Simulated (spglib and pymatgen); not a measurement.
## RbCaBr3: one structure

An unreduced description of a crystal follows.

```xyz
5
Lattice="0.0000 5.7367 -5.7367 5.7367 5.7367 -5.7367 0.0000 -5.7367 0.0000" Properties=species:S:1:pos:R:3 pbc="T T T"
Br     2.7315     4.1119    -4.9896
Br     5.5998     6.9802   -10.7263
Br     2.7315     6.9802    -7.8579
Ca     2.7315     1.2435    -4.9896
Rb     5.5998     4.1119    -7.8579
```

**Question.** Determine the space group and list the independent atoms.

**Answer.** Cubic, point group m-3m, Pearson symbol cP5, cubic perovskite structure; the primitive cell holds 5 atoms. Sites, in one of the equivalent choices of origin:

Space group Pm-3m (No. 221); a = 5.7367 Å, b = 5.7367 Å, c = 5.7367 Å, α = 90.00°, β = 90.00°, γ = 90.00°

```tsv
atom	site	symmetry	x	y	z
Rb	1b	m-3m	0.5000	0.5000	0.5000
Ca	1a	m-3m	0.0000	0.0000	0.0000
Br	3d	4/mm.m	0.0000	0.0000	0.5000
```

The structure is the DFT-relaxed one (GGA, GGA+U or r2SCAN) of Materials Project entry mp-1209227. Analysis: spglib and pymatgen, 0.01 Å.
